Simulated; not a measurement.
A self-consistent single point of Lu (P-1, 2 atoms in the cell) with the unnamed code.

Computed with PBE with spin-orbit coupling (plane waves, PAW; the unnamed code).

```
Lu
1.0
    3.51805     0.00000     0.00000
   -1.75903     3.04672     0.00000
    0.00000     0.00000     5.44608
Lu
2
Cartesian
  0.00217   2.02792   1.37004
  1.75685   1.01880   4.07604
```

Reference input (self-consistent single point, DFT, PBE, plane waves, default PAW files): kpoints.mp_grid.grid = 7 7 4; hamiltonian.xc = pbe; hamiltonian.pseudopotentials = {kind: paw} (the program's default PAW files); scf.occupations.method = fermi_dirac; scf.occupations.width = 0.1 eV. This run's input differs from it in these lines:

Input for the unnamed code:
```diff
@@ -14,2 +14,5 @@
   pseudopotentials: { kind: paw }
+magnetization:
+  noncollinear: true
+  spin_orbit: true
 scf:
```

Log, with long lists cut:

```
SCF iter   1: F=—  HF=-29499.270864 eV  |F-HF|=—  |Δ(HF+E_count)|=         —  Δρ=1.87e-2  dr2=2.88e-1  dr2_m=0.00e0 (ungated)  ethr=3.10e-3  |M|=0.00e0 ∫|m|=0.00e0 μB  |m|>n=0.0e0 m-floor=0.0e0 τ_xc=0.0e0  β_m=0.30  ⟨swp⟩=7.0  Hψ=16711  notcnv=0  defer=4
all-band conjugate gradients solve this SCF's bands
preconditioner: auto → Kerker (q_TF=auto, 2.659 Å⁻¹)
spin=Noncollinear: Kerker preconditioning applied to the charge; magnetization (m_x, m_y, m_z) channels mix plain (no charge-response kernel on spin).
   [... lines left out ...]
SCF iter   8: F=—  HF=-29499.199059 eV  |F-HF|=—  |Δ(HF+E_count)|=   1.16e-6  Δρ=1.50e-5  dr2=1.03e-7  dr2_m=0.00e0 (ungated)  ethr=4.66e-9  |M|=0.00e0 ∫|m|=0.00e0 μB  |m|>n=0.0e0 m-floor=0.0e0 τ_xc=0.0e0  β_m=0.92  ⟨swp⟩=2.6  Hψ=5643  notcnv=0  defer=50
SCF iter   9: F=-29499.199059 eV  HF=-29499.199059 eV  |F-HF|=5.25e-9  |Δ(HF+E_count)|=   3.15e-8  Δρ=6.68e-6  dr2=1.71e-8  dr2_m=0.00e0 (ungated)  ethr=2.00e-10  |M|=0.00e0 ∫|m|=0.00e0 μB  |m|>n=0.0e0 m-floor=0.0e0 τ_xc=0.0e0  ⟨swp⟩=10.9  Hψ=19939  notcnv=0
SCF 1 converged in 9 iterations: F = -29499.199059 eV  dr2 = 1.71e-8
Magnetization: |M| = 0.0000 μB,  M = (+0.0000, +0.0000, +0.0000) μB
Absolute magnetization: 0.0000 μB (∫|m|)
  site 0: m = (+0.0000, +0.0000, +0.0000) μB, |m| = 0.0000 μB  (R = 1.39 Å)
  site 1: m = (+0.0000, +0.0000, +0.0000) μB, |m| = 0.0000 μB  (R = 1.39 Å)
Free energy (F): -29499.199059 eV
Internal energy: -29499.097154 eV  (E = F + TS)
E sigma→0 (E₀):  -29499.148106 eV
Entropy (-TS):   -0.101904 eV (-50.952 meV/atom)
Fermi energy:    13.650934 eV
--- Forces (eV/Å), atoms counted from 1 ---
  atom   1  Lu    -0.00759091     0.01118153    -0.07901090
  atom   2  Lu     0.00759091    -0.01118153     0.07901090
--- Stress (GPa, compression-positive) ---
       -0.605354      -0.019937       0.001420
       -0.019937      -0.664792      -0.002086
        0.001420      -0.002086      -0.004536
  P = ⅓ Tr σ = -0.4249 GPa (-4.249 kbar)
  The stress holds the Pulay correction. Without it, at fixed plane waves, as pw.x and ABINIT print it: P = -0.4696 GPa
```

The run converged in 9 iterations. Against the reference run the pressure goes from -0.11 to -0.42 GPa and the largest force hardly changes (0.081 to 0.080 eV/Å).

The starting cell comes from a database of computed structures (which also holds hypothetical and non-ambient phases and stackings), without a prior relaxation at this level. Its atoms were displaced at random from the sites of space group no. 194. The unnamed code's pressure includes its estimate of the finite-basis (Pulay) stress.
